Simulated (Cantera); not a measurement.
Predominance diagram of Li at 1725 K against the partial pressures of O₂ and F₂ (log10, bar). Standard-state values (1 bar) from the NASA 1993 polynomials, evaluated with Cantera. Candidates: Li(l), LiF(l), Li₂O(s). Only these pure phases compete in this equilibrium. Not in the tables: the peroxide.

### Question
Which phase is stable at these pairs, and which metal-bearing vapour leads over it? (-5.5, -8); (-2.2, -11); (-4.9, -14); (-3.8, -15.5); (-1.1, -12.5); (-7.2, -3.5); (-2.2, -5)

### Answer
```
log p(O₂)  log p(F₂)   phase  chief vapour  log p (bar)
---------  ---------  ------  ------------  -----------
-5.5              -8  LiF(l)           LiF         -1.0
-2.2             -11  LiF(l)           LiF         -1.0
-4.9             -14  LiF(l)           LiF         -1.0
-3.8           -15.5  LiF(l)           LiF         -1.0
-1.1           -12.5  LiF(l)           LiF         -1.0
-7.2            -3.5  LiF(l)           LiF         -1.0
-2.2              -5  LiF(l)           LiF         -1.0
```
